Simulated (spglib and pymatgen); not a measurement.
## BaSm2PdO5 in P4/mbm

Space group P4/mbm (No. 127); a = 6.728 Å, b = 6.728 Å, c = 5.962 Å, α = 90.00°, β = 90.00°, γ = 90.00°

```tsv
atom	site	symmetry	x	y	z
Ba	2a	4/m..	0.0000	0.0000	0.0000
Sm	4h	m.2m	0.1738	0.3262	0.5000
Pd	2d	m.mm	0.0000	0.5000	0.0000
O	2b	4/m..	0.5000	0.5000	0.5000
O	8k	..m	0.3595	0.1405	0.2549
```

Problem. How many optical modes are there at Γ, of which symmetry, and which show in IR and Raman spectra?

Solution. Point group 4/mmm, 18 atoms in the primitive cell, 54 modes. Γ = 3A1g + 2A2g + 2B1g + 3B2g + 4Eg + 3A1u + 6A2u + 4B1u + B2u + 11Eu. Acoustic: A2u + Eu. IR active: 5A2u + 10Eu. Raman active: 3A1g + 2B1g + 3B2g + 4Eg. Silent: 2A2g + 3A1u + 4B1u + B2u. (Labels as in phonopy's character tables, standard setting.)

Coordinates from mp-8515 of the Materials Project (computed, not measured). (spglib and pymatgen; tolerance 0.01 Å.)
